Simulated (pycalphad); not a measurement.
## Phase fractions of Al-3.5Fe-4.49Cu (at.%)

Computed with pycalphad from the COST 507 light-alloy database (1999), at 1 atm. These are 1990s assessments: newer ones move some temperatures and phases. The system is extrapolated from its subsystems; higher-order compounds may be missing. Phase fractions are per mole of atoms.

| T (K) | LIQUID | AL13FE4 | FCC_A1 | ALCU_THETA |
|---|---|---|---|---|
| 1150 | 1.000 | - | - | - |
| 1100 | 0.955 | 0.045 | - | - |
| 1050 | 0.918 | 0.082 | - | - |
| 1000 | 0.893 | 0.107 | - | - |
| 950 | 0.876 | 0.124 | - | - |
| 900 | 0.865 | 0.135 | - | - |
| 850 | 0.266 | 0.147 | 0.587 | - |
| 800 | - | 0.148 | ___ | ___ |
| 750 | - | 0.148 | 0.743 | 0.108 |
| 700 | - | 0.148 | 0.733 | 0.119 |
| 650 | - | 0.148 | 0.726 | 0.126 |
| 600 | - | 0.149 | ___ | ___ |
| 550 | - | 0.149 | 0.719 | 0.132 |
| 500 | - | 0.149 | 0.718 | 0.133 |

### Question
What belongs in the gaps?

### Answer

- 800, FCC_A1: 0.761
- 800, ALCU_THETA: 0.091
- 600, FCC_A1: 0.722
- 600, ALCU_THETA: 0.130

Database names, with the compositions (at.%) that they take in these runs: AL13FE4: Al 76 Fe 24; ALCU_THETA: Al 67 Cu 32. FCC_A1 is fcc.
